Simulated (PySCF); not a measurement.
Computed with PySCF 2.14.0 with PBE-D3(BJ)/def2-TZVP // B3LYP-D3(BJ)/def2-SVP. Isolated molecules, 0 K electronic values unless said otherwise. One relaxed conformer stands for a flexible species; it need not be the lowest. Excitations are Tamm–Dancoff values on a coarser integration grid. The basis has no diffuse functions, so Rydberg states are missing or too high.

Reference species (SMILES): `CO[Si](OC)(OC)OC` (neutral, multiplicity 1).

- HOMO = -6.46 eV
- S1–T1 gap (TDA) = 0.15 eV
- S1 oscillator strength = 0.001
- T1 excitation (TDA) = 6.52 eV

Changed species: `CC[Si](CC)(CC)OC` (3 of 4 OCH3 replaced by C2H5; the reference has 0 of 4 OCH3 replaced by C2H5).

**Question.** What does the change do to the HOMO, S1–T1 gap (TDA), S1 oscillator strength and T1 excitation (TDA)?

**Answer.** the HOMO increases by 0.55 eV, to -5.91 eV; the S1–T1 gap (TDA) decreases by 0.08 eV, to 0.07 eV; the S1 oscillator strength stays essentially unchanged; the T1 excitation (TDA) decreases by 0.53 eV, to 5.99 eV.
